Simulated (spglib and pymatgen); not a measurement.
An unreduced description of a crystal follows.

```yaml
crystal:
  lattice:
    - [4.06289, 4.06289, 0.00000]
    - [0.00000, 4.06289, 4.06289]
    - [4.06289, 4.06289, 8.12578]
  atoms:
    - { symbol: Ba, position: [0.75298, 0.45780, 0.20061] }
    - { symbol: Ba, position: [0.25298, 0.45780, 0.70061] }
    - { symbol: O, position: [0.26380, 0.45780, 0.18979] }
    - { symbol: O, position: [0.26380, 0.97944, 0.18979] }
    - { symbol: O, position: [0.74216, 0.93616, 0.71143] }
    - { symbol: O, position: [0.74216, 0.97944, 0.18979] }
    - { symbol: O, position: [0.26380, 0.93616, 0.71143] }
    - { symbol: O, position: [0.74216, 0.45780, 0.71143] }
    - { symbol: Os, position: [0.50298, 0.45780, 0.95061] }
    - { symbol: Zn, position: [0.00298, 0.45780, 0.45061] }
```

Question: Reduce this cell to its standard setting and name the space group.

Answer: Cubic, point group m-3m, Pearson symbol cF40; the primitive cell holds 10 atoms. Sites, in one of the equivalent choices of origin:

Space group Fm-3m (No. 225); a = 8.126 Å, b = 8.126 Å, c = 8.126 Å, α = 90.00°, β = 90.00°, γ = 90.00°

```
atom  site  symmetry       x       y       z
----  ----  --------  ------  ------  ------
Ba      8c      -43m  0.2500  0.2500  0.2500
Zn      4b      m-3m  0.5000  0.5000  0.5000
Os      4a      m-3m  0.0000  0.0000  0.0000
O      24e      4m.m  0.0000  0.0000  0.2392
```

The structure is the DFT-relaxed one (GGA, GGA+U or r2SCAN) of Materials Project entry mp-1205691. (spglib and pymatgen; tolerance 0.01 Å.)
